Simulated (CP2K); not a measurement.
CP2K run on a (100) slab of Ba (cut from a parent of space group no. 229; 2 atoms in the cell): self-consistent single point.

Computed with BLYP, GPW, DZVP-MOLOPT-SR-GTH basis, GTH-BLYP potentials (GTH_POTENTIALS) in CP2K 2026.2.

```yaml
crystal:
  lattice:
    - [4.99189, 0.00000, 0.00000]
    - [0.00000, 4.99189, 0.00000]
    - [0.00000, 0.00000, 16.51000]
  atoms:
    - { symbol: Ba, position: [0.00000, 0.00000, 0.57602] }
    - { symbol: Ba, position: [0.50000, 0.50000, 0.42399] }
```

Reference input (self-consistent single point, DFT PBE, GPW, DZVP-MOLOPT-SR-GTH basis, GTH-PBE potentials (GTH_POTENTIALS)): CUTOFF = 500 Ry; REL_CUTOFF = 40 Ry; SMEAR/METHOD = MARZARI_VANDERBILT; SIGMA = 0.272 eV; KPOINTS/SCHEME = MONKHORST-PACK 7 7 1; XC_FUNCTIONAL = PBE; Ba/BASIS_SET = DZVP-MOLOPT-SR-GTH-q10; Ba/POTENTIAL = GTH-PBE-q10; METHOD = GPW; EPS_DEFAULT = 1e-10; NGRIDS = 5; SCF_GUESS = ATOMIC. This run's input differs from it in these lines:

```diff
@@ -42,3 +42,3 @@
     &XC
-      &XC_FUNCTIONAL PBE
+      &XC_FUNCTIONAL BLYP
       &END XC_FUNCTIONAL
@@ -73,3 +73,3 @@
       BASIS_SET DZVP-MOLOPT-SR-GTH-q10
-      POTENTIAL GTH-PBE-q10
+      POTENTIAL GTH-BLYP-q10
     &END KIND
```

Output (repeated stretches shortened):

```
 SCF WAVEFUNCTION OPTIMIZATION

  Step     Update method      Time    Convergence         Total energy    Change
     1 NoMix/Diag. 0.30E+00      -     2.03023222       -50.8912314001 -5.09E+01
     2 Broy./Diag. 0.30E+00      -     0.02842746       -50.4033169142  4.88E-01
     3 Broy./Diag. 0.30E+00      -     0.06343555       -50.5760532108 -1.73E-01
     4 Broy./Diag. 0.30E+00      -     0.00454197       -50.7144352381 -1.38E-01
     5 Broy./Diag. 0.30E+00      -     0.00530172       -50.7162848638 -1.85E-03
     6 Broy./Diag. 0.30E+00      -     0.00653236       -50.7170257526 -7.41E-04
   [... 90 lines left out ...]
    97 Broy./Diag. 0.30E+00      -     0.00001094       -50.7355359286  2.54E-06
    98 Broy./Diag. 0.30E+00      -     0.00000938       -50.7355361362 -2.08E-07
    99 Broy./Diag. 0.30E+00      -     0.00001066       -50.7355352497  8.87E-07
   100 Broy./Diag. 0.30E+00      -     0.00000990       -50.7355300132  5.24E-06
  Leaving inner SCF loop after reaching   100 steps.

  Overlap energy of the core charge distribution:               0.00000000000000
  Self energy of the core charge distribution:               -104.47955250884375
  Core Hamiltonian energy:                                     20.37856380003575
  Hartree energy:                                              40.55010192229252
   [... lines left out ...]
  Fermi energy:                                                 0.01951576313276
  Total energy:                                               -50.73553001317471
   [... lines left out ...]
 *  /   \                                                                      *
 * [ABORT]                                                                     *
 *  \___/     SCF run NOT converged. To continue the calculation regardless,   *
 *    |             please set the keyword IGNORE_CONVERGENCE_FAILURE.         *
 *  O/|                                                                        *
 * /| |                                                                        *
 * / \                                                            qs_scf.F:702 *
 *******************************************************************************

 ===== Routine Calling Stack =====

            4 scf_env_do_scf
            3 qs_energies
            2 qs_forces
            1 CP2K
Abort(1) on node 0 (rank 0 in comm 0): application called MPI_Abort(MPI_COMM_WORLD, 1) - process 0
```

The run ended unconverged after 100 iterations. 

The starting cell has typed, rounded lattice constants, without a prior relaxation at this level. The slab is cut from that crystal, and its faces are unrelaxed. Its lattice was rescaled in the plane by a random factor within 2.5 % of one. Values carry the incompleteness of an atom-centred basis.

Cost on one core of a shared machine: roughly 2 min.
